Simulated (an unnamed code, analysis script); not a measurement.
# Energy of spin spirals in a free-standing square Fe monolayer, spacing 2.394 Å

Does a spiral lie below the collinear start of a free-standing square Fe monolayer, spacing 2.394 Å, and how stiff are the moments?

Calculated with the unnamed code; LDA, PAW set soft_1 (files made for PBE).

## (1) Starting point

The cell holds 1 atom: 1 Fe. Its edges and angles: a = 2.394 Å, b = 2.394 Å, c = 14.000 Å, α = 90.0°, β = 90.0°, γ = 90.0°. An idealised lattice of chosen spacing, in vacuum. Vacuum lies along c.

## (2) Two spin channels first

First a free collinear run, to see which state the typed moments lead to.

input.yaml reads:

```yaml
crystal:
  lattice:
    - [2.394, 0.0, 0.0]
    - [0.0, 2.394, 0.0]
    - [0.0, 0.0, 14.0]
  atoms:
    - { symbol: Fe, position: [0.0, 0.0, 0.5], spin: 2.8 }
magnetization:
  spin_polarized: true
kpoints:
  mp_grid: { grid: [11, 11, 1] }
hamiltonian:
  xc: lda
  pseudopotentials: { kind: paw, paw: { folder: soft_1 }, xc_functional: pbe }
scf:
  occupations: { method: fermi_dirac, width: 0.1 }
  max_iter: 120
  convergence: { dr2_threshold: 1.0e-08 }
  lower_state_search: "off"
```

Started as:

```bash
> dft run input.yaml --threads 4 --pin off --max-ram 8192MiB --backend cpu --events-out ev --progress --plain --runs-dir out
```

Numbers of over 12 decimals in the logs are rounded to 6 here.

The program printed:

```text
Engine: dft, x86_64-unknown-linux-gnu
Pseudopotentials: kind: paw
Pseudopotential: Fe, paw, valence charge 16, recommended cutoff 420 eV (normal), soft_1/Fe.paw
Functional definition: SPW92
  exchange = slater_x
  correlation = pw_c
Crystal: 1 atoms, lattice volume = 80.237 Å³
Basis set: ecut = 420 eV, 1535 PW (Γ)
Bands: 14, of which v1, the nominal top of the filled ones, is band 8 counted from 1 (7 counted from 0)
Symmetry: 16 space group operations
Space group: P4/mmm (ITA 123), of the structure as read, at distance tolerance 4.3e-5 Å
Magnetic group: BNS 123.339 (UNI 999), of the structure as read, at distance tolerance 4.3e-5 Å
k-points: 21 of 121
Non-local potential: Fe, projectors of the file, l = 0: 3, l = 1: 2, l = 2: 3, l = 3: 1
PAW form: soft (Blöchl's): semilocal exchange-correlation on the pseudo side does not see the compensation charge
PAW frozen core: Fe, regenerated for the run's functional, and the local potential with it (the file was generated under x = pbe(κ = 0.804, μ = 0.219515), c = pbe(β = 0.066725))
PAW one-centre angular grid: Fe, 590 points (default); XC on 64 Gauss nodes
Initial density: superposition of atomic densities (neutral atoms: chi_scale 0, normalization atom)
Starting moments: Σ|m| = 2.8 μB on 1 of 1 site
Initial wavefunctions: pseudopotential atomic-orbital guess
Functional: x = slater, c = lda
SCF iter   1: F=—  HF=-4417.996608 eV  |F-HF|=—  |Δ(HF+E_count)|=         —  Δρ=2.46e-2 (↑2.46e-2 ↓2.32e-2)  dr2=2.01e0  dr2_m=1.30e-1  M=2.900 μB ∫|m|=2.904 μB  β_m=1.00  ethr=3.10e-3  ⟨swp⟩=6.1  Hψ=3435  notcnv=0
preconditioner: auto → LDOS  [metal: Δε(μ)=0.030 eV  Ē_g=8.932 eV  σ=0.100 eV  W_gap=0.08  n_scr=8 (ndim 8)  ℏωp=11.7 eV  f_vac=0.679  D(μ)=1.56/eV (n_scr^D=8)]
spin=Collinear: LDOS preconditioning applied to the charge; magnetization (m = ρ↑ − ρ↓) channel mixes plain (no charge-response kernel on spin).
SCF iter   2: F=—  HF=-4417.736521 eV  |F-HF|=—  |Δ(HF+E_count)|=   2.60e-1  Δρ=1.17e-2 (↑1.17e-2 ↓8.17e-3)  dr2=7.44e-1  dr2_m=6.57e-3  M=2.898 μB ∫|m|=2.915 μB  β_m=1.00  ethr=3.10e-3  ⟨swp⟩=2.6  Hψ=1296  notcnv=0  defer=10
SCF iter   3: F=—  HF=-4417.541826 eV  |F-HF|=—  |Δ(HF+E_count)|=   1.95e-1  Δρ=4.39e-3 (↑3.36e-3 ↓4.39e-3)  dr2=7.48e-2  dr2_m=2.66e-3  M=2.875 μB ∫|m|=2.897 μB  β_m=1.00  ethr=3.10e-3  ⟨swp⟩=2.6  Hψ=929  notcnv=0  defer=10
SCF iter   4: F=—  HF=-4417.544177 eV  |F-HF|=—  |Δ(HF+E_count)|=   2.35e-3  Δρ=2.68e-3 (↑2.68e-3 ↓2.58e-3)  dr2=1.48e-2  dr2_m=2.95e-4  M=2.868 μB ∫|m|=2.896 μB  β_m=1.00  ethr=4.68e-4  ⟨swp⟩=2.0  Hψ=986  notcnv=0  defer=11
SCF iter   5: F=—  HF=-4417.552109 eV  |F-HF|=—  |Δ(HF+E_count)|=   7.93e-3  Δρ=1.93e-3 (↑1.93e-3 ↓1.38e-3)  dr2=1.68e-3  dr2_m=1.20e-3  M=2.891 μB ∫|m|=2.921 μB  β_m=1.00  ethr=9.26e-5  ⟨swp⟩=2.6  Hψ=964  notcnv=0  defer=11
SCF iter   6: F=—  HF=-4417.554802 eV  |F-HF|=—  |Δ(HF+E_count)|=   2.69e-3  Δρ=6.12e-4 (↑6.12e-4 ↓5.13e-4)  dr2=3.44e-4  dr2_m=3.34e-5  M=2.891 μB ∫|m|=2.924 μB  β_m=1.00  ethr=1.05e-5  ⟨swp⟩=2.3  Hψ=790  notcnv=0  defer=11
SCF iter   7: F=—  HF=-4417.558228 eV  |F-HF|=—  |Δ(HF+E_count)|=   3.43e-3  Δρ=3.35e-4 (↑3.35e-4 ↓1.98e-4)  dr2=4.57e-4  dr2_m=6.19e-6  M=2.892 μB ∫|m|=2.924 μB  β_m=0.30  ethr=2.15e-6  ⟨swp⟩=2.0  Hψ=955  notcnv=0  defer=11
Mixer restart at iter 7: flushing history
spin-set hold released at iteration 7 (site moments contracting): the magnetisation degrees of freedom join the quasi-Newton model from the next iteration; the mixer history was flushed
SCF iter   8: F=—  HF=-4417.560013 eV  |F-HF|=—  |Δ(HF+E_count)|=   1.79e-3  Δρ=2.53e-4 (↑2.53e-4 ↓1.32e-4)  dr2=2.07e-4  dr2_m=1.42e-5  M=2.892 μB ∫|m|=2.925 μB  β_m=0.65  ethr=2.15e-6  ⟨swp⟩=1.2  Hψ=588  notcnv=0  defer=11
SCF iter   9: F=—  HF=-4417.561832 eV  |F-HF|=—  |Δ(HF+E_count)|=   1.82e-3  Δρ=3.79e-4 (↑3.79e-4 ↓5.75e-5)  dr2=1.00e-4  dr2_m=2.34e-5  M=2.895 μB ∫|m|=2.929 μB  β_m=0.62  ethr=1.29e-6  ⟨swp⟩=2.1  Hψ=911  notcnv=0  defer=11
SCF iter  10: F=—  HF=-4417.561815 eV  |F-HF|=—  |Δ(HF+E_count)|=   1.62e-5  Δρ=1.36e-4 (↑8.05e-5 ↓1.36e-4)  dr2=3.99e-6  dr2_m=8.29e-6  M=2.895 μB ∫|m|=2.930 μB  β_m=0.81  ethr=6.25e-7  ⟨swp⟩=2.3  Hψ=797  notcnv=0  defer=10
SCF iter  11: F=—  HF=-4417.561817 eV  |F-HF|=—  |Δ(HF+E_count)|=   1.73e-6  Δρ=3.56e-5 (↑3.56e-5 ↓1.10e-5)  dr2=5.02e-7  dr2_m=3.76e-7  M=2.896 μB ∫|m|=2.931 μB  β_m=0.91  ethr=2.49e-8  ⟨swp⟩=2.1  Hψ=786  notcnv=0  defer=10
iter 12 did not close the SCF: its close was put off for the exchange–correlation potential of the local minority spin (scf_convergence_deferred on its scf_iter line)
SCF iter  12: F=-4417.561817 eV  HF=-4417.561817 eV  |F-HF|=2.60e-9  |Δ(HF+E_count)|=   7.57e-8  Δρ=4.29e-6 (↑1.88e-6 ↓4.29e-6)  dr2=8.25e-9  dr2_m=4.07e-9  M=2.896 μB ∫|m|=2.931 μB  β_m=0.93  ethr=6.25e-11  ⟨swp⟩=2.3  Hψ=1728  notcnv=0
iter 13 met the thresholds in force, and the SCF goes on: an eigenvalue changes by 1.56 meV, over its tolerance of 1.00 meV (output.eigenvalues, Limitations)
SCF iter  13: F=-4417.561817 eV  HF=-4417.561817 eV  |F-HF|=3.04e-10  |Δ(HF+E_count)|=   1.33e-8  Δρ=1.48e-6 (↑1.29e-6 ↓1.48e-6)  dr2=8.84e-10  dr2_m=8.40e-10  M=2.896 μB ∫|m|=2.931 μB  β_m=0.87  ethr=5.16e-11  ⟨swp⟩=1.0  Hψ=1677  notcnv=0
SCF iter  14: F=-4417.561817 eV  HF=-4417.561817 eV  |F-HF|=8.19e-12  |Δ(HF+E_count)|=  8.82e-11  Δρ=1.04e-7 (↑1.04e-7 ↓9.84e-8)  dr2=2.87e-11  dr2_m=2.44e-12  M=2.896 μB ∫|m|=2.931 μB  ethr=5.52e-12  ⟨swp⟩=1.1  Hψ=1590  notcnv=0
SCF 1 converged in 14 iterations: F = -4417.561817 eV  dr2 = 2.87e-11
  greatest PAW one-centre occupation: 1.002 electrons in one spin orbital (limit 2), on the Fe atom at site 0 (counted from 0), in its partial waves of l = 1
SCF converged after 14 iterations
an eigenvalue changed by more than its tolerance at an iteration that met the thresholds in force, so the SCF went on 1 time: the last check found none over its tolerance
Magnetization: 2.8956 μB (9.4478 up, 6.5522 down)
Absolute magnetization: 2.9307 μB (∫|ρ↑−ρ↓|, with the PAW one-centre terms)
Spin contamination: 0.0378 ħ² per cell (⟨S²⟩ above its minimum at these occupations)
Per-site moments (μB) at R_I (Å): [(2.742814, 0.987525)]
Free energy (F): -4417.561817 eV
Harris-Foulkes:  -4417.561817 eV  (|F-HF|=8.19e-12)
Internal energy: -4417.503067 eV  (E = F + TS)
E sigma→0 (E₀):  -4417.532442 eV
Entropy (-TS):   -0.058750 eV (-58.750 meV/atom)
Fermi energy:    -1.476650 eV
--- Per-component energies (eV) ---
  E_band       = -524.362058
  E_kinetic    = 327.584316
  E_local      = -9968.865701  (includes V_loc(G=0)·N_el)
  E_nonlocal   = 299.765618
  E_hartree    = 4643.165402
  E_xc         = -106.203644
  E_vxc        = -137.038856  (∫ρ·V_xc dr)
  E_paw        = -1325.387342  (= ΣΔE_a)
  E_vpaw       = -332.137912  (= ΣTr[D̂ρ^β])
  E_aug_tail   = -0.000879  (compensation charges beyond the density's cutoff)
  E_ewald      = 1712.037627
  E_core_change = 0.401536  (= ΣΔE_core)
  E_smearing   = -0.058750  (= −TS)
  E_closure    = 0.000000  (closes the sum)
  Σ components = -4417.561817   (vs F -4417.561817, Δ=0.00e0)
```

The job ended after 2 s (4 threads of INTEL XEON PLATINUM 8581C at 2.10GHz (Emerald Rapids), shared host; peak memory 0.36 GiB).

Spin moment in the atom's sphere by atom:

```
atom  spin moment in the atom's sphere (μB)
 Fe1                                   2.74
```

The run ends ferromagnetic, with a net moment of 2.90 μB a cell. With one Fe atom carrying the moment, parallel order of its images is forced by the cell, not found.

## (3) Denser mesh

Levels at the Fermi energy are partly filled, so moments and energy differences can hang on the k-mesh, and the state is solved again on a denser one.

input.yaml, the sections that differ from step 2:

```yaml
crystal:
  lattice:
    - [2.394, 0.0, 0.0]
    - [0.0, 2.394, 0.0]
    - [0.0, 0.0, 14.0]
  atoms:
    - { symbol: Fe, position: [0.0, 0.0, 0.5], spin: 2.74 }
kpoints:
  mp_grid: { grid: [22, 22, 1] }
basis:
  ecutwfc: 420.0
checkpoint:
  read: start
  write: ck
  compress: false
  write_wavefunctions: false
  write_every: 100000
# magnetization, hamiltonian, scf: as in step 2
```

The program printed:

```text
[...]
SCF converged after 7 iterations
Magnetization: 2.8632 μB (9.4316 up, 6.5684 down)
Absolute magnetization: 2.9052 μB (∫|ρ↑−ρ↓|, with the PAW one-centre terms)
[...]
Per-site moments (μB) at R_I (Å): [(2.721208, 0.987525)]
Free energy (F): -4417.558593 eV
[...]
Internal energy: -4417.499039 eV  (E = F + TS)
E sigma→0 (E₀):  -4417.528816 eV
Entropy (-TS):   -0.059555 eV (-59.555 meV/atom)
Fermi energy:    -1.477918 eV
[...]
```

The job ended after 1 s (4 threads; peak memory 0.46 GiB).

Spin moment in the atom's sphere by atom:

```
atom  spin moment in the atom's sphere (μB)
 Fe1                                   2.72
```

The run ends ferromagnetic, with a net moment of 2.86 μB a cell, against 2.90 μB on the first mesh.

Each spiral starts from these moments, tilted 90° from the rotation axis z (a flat spiral); sizes are free, while the program holds flat spirals in their plane. Spin–orbit coupling is switched off, so the energy does not depend on how the axis lies in the crystal. The folder named start holds the saved collinear state, from which each run begins.

The runs on spinors take the mesh 24×24×1.

## (4) q = (0, 0, 0)

The reference is the same input at q = 0, so that basis and exchange-correlation form match those at other q. Every q is chosen so that q/2 is a mesh vector: every spiral then samples the k-points of q = 0, and much mesh noise cancels.

input.yaml, the sections that differ from step 3:

```yaml
crystal:
  lattice:
    - [2.394, 0.0, 0.0]
    - [0.0, 2.394, 0.0]
    - [0.0, 0.0, 14.0]
  atoms:
    - { symbol: Fe, position: [0.0, 0.0, 0.5], spin: 2.72, spin_axis: [1.0, 0.0, 0.0] }
kpoints:
  mp_grid: { grid: [24, 24, 1] }
magnetization:
  noncollinear: true
  spin_spiral: { q: [0.0, 0.0, 0.0] }
checkpoint:
  read: start
# hamiltonian, scf, basis: as in step 3
```

Started as:

```bash
> dft run input.yaml --threads 1 --pin off --max-ram 2048MiB --backend cpu --events-out ev --progress --plain --runs-dir out
```

The program printed:

```text
Warning: checkpoint.read: spin treatment differs: saved collinear, current noncollinear; the saved charge density seeds this run and the saved magnetisation is carried along the axis that this deck's starting moments share; the saved density holds an absolute magnetisation of 2.9e0 μB; saved orbitals and DFT+U occupations are not carried; the saved PAW projector densities are carried along that axis
Warning: checkpoint.read: magnetization.spin_spiral differs: saved none, current q = [0, 0, 0]; the saved state is no spin spiral's: the SCF starts from none of its orbitals and from its density, each atom's moment turned about z as a whole to its place on this deck's spiral. A spiral's own state at q: [0, 0, 0] serves better
[...]
Crystal: 1 atoms, lattice volume = 80.237 Å³
Basis set: ecut = 420 eV, 1535 PW (Γ)
Bands: 24, of which v1, the nominal top of the filled ones, is band 16 counted from 1 (15 counted from 0)
Symmetry: 16 space group operations
k-points: 91 of 576
Spin spiral: q = (0, 0, 0) of the reciprocal vectors; moments are told in the frame that turns with it, a site's in that at the site
[...]
SCF iter   6: F=-4417.558996 eV  HF=-4417.558996 eV  |F-HF|=9.64e-11  |Δ(HF+E_count)|=   8.53e-9  Δρ=1.50e-6  dr2=1.53e-10  dr2_m=4.11e-10  ethr=3.88e-11  |M|=2.86e0 ∫|m|=2.90e0 μB  |m|>n=3.8e-2 m-floor=0.0e0 τ_xc=3.9e-25  ⟨swp⟩=2.1  Hψ=4033  notcnv=0
SCF 1 converged in 6 iterations: F = -4417.558996 eV  dr2 = 1.53e-10
[...]
SCF converged after 6 iterations
Magnetization: |M| = 2.8574 μB,  M = (+2.8574, +0.0000, +0.0000) μB
Absolute magnetization: 2.9000 μB (∫|m|, with the PAW one-centre terms)
  site 0: m = (+2.7166, +0.0000, +0.0000) μB, |m| = 2.7166 μB  (R = 0.99 Å)
Free energy (F): -4417.558996 eV
[...]
Internal energy: -4417.499881 eV  (E = F + TS)
E sigma→0 (E₀):  -4417.529438 eV
Entropy (-TS):   -0.059115 eV (-59.115 meV/atom)
Fermi energy:    -1.478158 eV
[...]
```

Run time: 14 s. Hardware: 1 thread; peak memory 0.61 GiB.

The largest moment is 2.72 μB, against 2.72 μB in the collinear run.

## (5) q = (0, 0.167, 0)

Only q changes. The cell stays that of the crystal, since the generalised Bloch theorem carries the rotation from cell to cell.

Edit input.yaml of step 4 so:

```diff
@@ -21,3 +21,3 @@
   noncollinear: true
-  spin_spiral: { q: [0.0, 0.0, 0.0] }
+  spin_spiral: { q: [0.0, 0.16666667, 0.0] }
 checkpoint:
```

The program printed:

```text
[...]
Crystal: 1 atoms, lattice volume = 80.237 Å³
Basis set: ecut = 420 eV, 1535 PW (Γ)
Bands: 24, of which v1, the nominal top of the filled ones, is band 16 counted from 1 (15 counted from 0)
Symmetry: 4 space group operations
k-points: 169 of 576
[...]
SCF iter   1: F=—  HF=-4417.549475 eV  |F-HF|=—  |Δ(HF+E_count)|=         —  Δρ=3.97e-3  dr2=4.47e-3  dr2_m=4.45e-3  ethr=1.95e-5  |M|=2.79e0 ∫|m|=2.89e0 μB  |m|>n=3.8e-1 m-floor=0.0e0 τ_xc=6.2e-18  β_m=0.30  ⟨swp⟩=2.4  Hψ=28532  notcnv=0
eigensolver tolerance schedule calibrated: the retry pair's looser diagonalisation under-reported the residual by θ = 0.30 (0.14/decade); ethr = c·dr2/N_el runs at the constant in force after the calibration composes with the one it found (an armed cap, an earlier calibration), c = 5.3e-2
[...]
SCF iter   2: F=—  HF=-4417.549937 eV  |F-HF|=—  |Δ(HF+E_count)|=   4.62e-4  Δρ=2.85e-3  dr2=1.47e-3  dr2_m=2.34e-3  ethr=1.48e-5  |M|=2.78e0 ∫|m|=2.89e0 μB  |m|>n=3.6e-1 m-floor=0.0e0 τ_xc=6.4e-18  β_m=0.40  ⟨swp⟩=2.0  Hψ=5939  notcnv=0
[...]
SCF iter   8: F=-4417.551520 eV  HF=-4417.551520 eV  |F-HF|=5.23e-10  |Δ(HF+E_count)|=   1.15e-9  Δρ=1.41e-6  dr2=6.85e-10  dr2_m=3.92e-10  ethr=3.31e-11  |M|=2.77e0 ∫|m|=2.88e0 μB  |m|>n=3.2e-2 m-floor=0.0e0 τ_xc=7.6e-18  ⟨swp⟩=3.0  Hψ=10165  notcnv=0
SCF 1 converged in 8 iterations: F = -4417.551520 eV  dr2 = 6.85e-10
[...]
SCF converged after 8 iterations
Magnetization: |M| = 2.7674 μB,  M = (+2.7674, +0.0000, +0.0000) μB
Absolute magnetization: 2.8814 μB (∫|m|, with the PAW one-centre terms)
  site 0: m = (+2.6729, +0.0000, +0.0000) μB, |m| = 2.6729 μB  (R = 0.99 Å)
Free energy (F): -4417.551520 eV
[...]
Internal energy: -4417.494012 eV  (E = F + TS)
E sigma→0 (E₀):  -4417.522766 eV
Entropy (-TS):   -0.057508 eV (-57.508 meV/atom)
Fermi energy:    -1.446617 eV
[...]
```

It took 30 s on 1 thread; peak memory 0.83 GiB.

The energy of the cell lies 7.48 meV above that at q = 0, and the largest moment is 2.67 μB against 2.72 μB.

## (6) q = (0, 0.333, 0)

Edit input.yaml of step 5 so:

```diff
@@ -21,3 +21,3 @@
   noncollinear: true
-  spin_spiral: { q: [0.0, 0.16666667, 0.0] }
+  spin_spiral: { q: [0.0, 0.33333333, 0.0] }
 checkpoint:
```

The program printed:

```text
[...]
Crystal: 1 atoms, lattice volume = 80.237 Å³
Basis set: ecut = 420 eV, 1535 PW (Γ)
Bands: 24, of which v1, the nominal top of the filled ones, is band 16 counted from 1 (15 counted from 0)
Symmetry: 4 space group operations
k-points: 169 of 576
[...]
SCF iter   9: F=-4417.498081 eV  HF=-4417.498081 eV  |F-HF|=1.40e-9  |Δ(HF+E_count)|=   2.99e-9  Δρ=1.70e-6  dr2=1.60e-9  dr2_m=3.26e-10  ethr=4.51e-11  |M|=2.55e0 ∫|m|=2.78e0 μB  |m|>n=2.6e-2 m-floor=0.0e0 τ_xc=1.2e-17  ⟨swp⟩=1.7  Hψ=13410  notcnv=0
SCF 1 converged in 9 iterations: F = -4417.498081 eV  dr2 = 1.60e-9
[...]
SCF converged after 9 iterations
[...]
Magnetization: |M| = 2.5536 μB,  M = (+2.5536, +0.0000, +0.0000) μB
Absolute magnetization: 2.7817 μB (∫|m|, with the PAW one-centre terms)
  site 0: m = (+2.5420, +0.0000, +0.0000) μB, |m| = 2.5420 μB  (R = 0.99 Å)
Free energy (F): -4417.498081 eV
[...]
Internal energy: -4417.431615 eV  (E = F + TS)
E sigma→0 (E₀):  -4417.464848 eV
Entropy (-TS):   -0.066466 eV (-66.466 meV/atom)
Fermi energy:    -1.411583 eV
[...]
```

It took 40 s on 1 thread; peak memory 0.86 GiB.

The energy of the cell lies 60.9 meV above that at q = 0, and the largest moment is 2.54 μB against 2.72 μB.

(Continued in part 2 of 2.)

[Logs and program files are shortened in this print: banners, set-up blocks, solver, clock and traceback lines can be left out without a mark of their own.]

[Logs are printed without paths, hosts, clocks, repeated set-up lines and the standing remarks that a program may print on its own settings, such as how far it seeks lower states.]

[Hosts, paths, dates, database ids (printed as entryN), source tags and the programs' standing remarks are cut or masked in the printed files.]
